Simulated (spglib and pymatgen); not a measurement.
**DyY3 in P6₃/mmc**

```cif
data_Dy2Y6
_chemical_formula_sum 'Y6 Dy2'
_space_group_name_H-M_alt 'P63/mmc'
_space_group_IT_number 194
_space_group_name_Hall '-P 6c 2c'
_cell_length_a 7.26775
_cell_length_b 7.26775
_cell_length_c 5.84405
_cell_angle_alpha 90.000
_cell_angle_beta 90.000
_cell_angle_gamma 120.000
loop_
_atom_site_label
_atom_site_type_symbol
_atom_site_symmetry_multiplicity
_atom_site_Wyckoff_symbol
_atom_site_fract_x
_atom_site_fract_y
_atom_site_fract_z
_atom_site_occupancy
Y1 Y 6 h 0.16716 0.33432 0.25000 1
Dy1 Dy 2 d 0.66667 0.33333 0.25000 1
```

**Question.** Do the factor-group analysis of the Γ-point phonons.

**Answer.** Point group 6/mmm, 8 atoms in the primitive cell, 24 modes. Γ = A1g + A2g + 2B1g + E1g + 3E2g + 2A2u + B1u + B2u + 3E1u + E2u. Acoustic: A2u + E1u. IR active: A2u + 2E1u. Raman active: A1g + E1g + 3E2g. Silent: A2g + 2B1g + B1u + B2u + E2u. (Labels as in phonopy's character tables, standard setting.)

The structure is the DFT-relaxed one (GGA, GGA+U or r2SCAN) of Materials Project entry mp-1184149. By spglib and pymatgen, symprec 0.01 Å.
